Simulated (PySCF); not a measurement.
Gas-phase reaction: 2 CH3SiHCl2 + 2 C3H4 (propyne) ⇌ Si(CH3)4 + 4 CH + SiCl4

Computed with PySCF (xtb for GFN2) and rigid-rotor harmonic-oscillator thermochemistry at 1 bar. † marks an energy on the PBE0/def2-TZVP geometry and frequencies; other levels use their own. 6-31G* has spherical d functions here. Open shells (unrestricted): CH (multiplicity 2); the rest are closed-shell singlets. GFN2 has no spin-polarisation term. Spin-orbit splitting is ignored; it lowers the true energy and changes the entropy of CH. B3LYP is the form with VWN-RPA correlation. Warning, spin contamination: CH (M06-2X/def2-TZVP†, PBE0/def2-TZVP, r2SCAN/def2-TZVP†, ωB97M-V/def2-TZVP†).

```json
[
 {"level": "B3LYP/6-31G*", "ΔH°(298 K), kJ": "(withheld)"},
 {"level": "GFN2-xTB", "ΔH°(298 K), kJ": "(withheld)"},
 {"level": "M06-2X/def2-TZVP†", "ΔH°(298 K), kJ": "1943"},
 {"level": "PBE0/def2-TZVP", "ΔH°(298 K), kJ": "1952"},
 {"level": "r2SCAN/def2-TZVP†", "ΔH°(298 K), kJ": "(withheld)"},
 {"level": "ωB97M-V/def2-TZVP†", "ΔH°(298 K), kJ": "1911"}
]
```

Problem. Some entries are withheld; supply them.

Solution. 
- B3LYP/6-31G*, ΔH°(298 K), kJ: 1925
- GFN2-xTB, ΔH°(298 K), kJ: 2465
- r2SCAN/def2-TZVP†, ΔH°(298 K), kJ: 1930
